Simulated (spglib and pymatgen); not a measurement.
Input:

```xyz
18
Lattice="8.1650 -2.0024 0.0000 8.1650 2.0024 0.0000 -2.9965 0.0000 9.2780" Properties=species:S:1:pos:R:3 pbc="T T T"
Gd    12.9027     0.0000     2.7695
Gd     0.4308     0.0000     6.5085
Gd     0.0000     0.0000     0.0000
As     9.0272     0.0000     4.2168
As     4.3063     0.0000     5.0611
As     6.8789     0.0000     1.9799
As     6.4546     0.0000     7.2980
As     2.8555     0.0000     1.2256
As    10.4780     0.0000     8.0523
Pd     5.1224     0.0000     0.3043
Pd     8.2111     0.0000     8.9736
Pd    -0.2899     0.0000     3.0719
Pd    13.6234     0.0000     6.2060
Pd    10.8893     0.0000     5.6512
Pd     2.4441     0.0000     3.6268
Pd     9.5584     0.0000     1.8389
Pd     3.7751     0.0000     7.4391
Pd     6.6667     0.0000     4.6390
```

Task: Reduce this cell to its standard setting and name the space group.

Result: Monoclinic, point group 2/m, Pearson symbol mS36; the primitive cell holds 18 atoms. Sites, in one of the equivalent choices of origin:

Space group C2/m (No. 12); a = 16.330 Å, b = 4.005 Å, c = 9.750 Å, α = 90.00°, β = 107.90°, γ = 90.00°

```json
[
 {"atom": "Gd", "site": "4i", "symmetry": "m", "x": "0.1551", "y": "0.0000", "z": "0.7015"},
 {"atom": "Gd", "site": "2a", "symmetry": "2/m", "x": "0.0000", "y": "0.0000", "z": "0.0000"},
 {"atom": "As", "site": "4i", "symmetry": "m", "x": "0.3638", "y": "0.0000", "z": "0.5455"},
 {"atom": "As", "site": "4i", "symmetry": "m", "x": "0.4604", "y": "0.0000", "z": "0.2134"},
 {"atom": "As", "site": "4i", "symmetry": "m", "x": "0.1991", "y": "0.0000", "z": "0.1321"},
 {"atom": "Pd", "site": "4i", "symmetry": "m", "x": "0.3197", "y": "0.0000", "z": "0.0328"},
 {"atom": "Pd", "site": "4i", "symmetry": "m", "x": "0.0430", "y": "0.0000", "z": "0.3311"},
 {"atom": "Pd", "site": "4i", "symmetry": "m", "x": "0.2214", "y": "0.0000", "z": "0.3909"},
 {"atom": "Pd", "site": "4i", "symmetry": "m", "x": "0.1217", "y": "0.5000", "z": "0.1982"},
 {"atom": "Pd", "site": "2d", "symmetry": "2/m", "x": "0.0000", "y": "0.5000", "z": "0.5000"}
]
```

Coordinates from mp-662714 of the Materials Project (computed, not measured). Worked out with spglib and pymatgen to 0.01 Å.
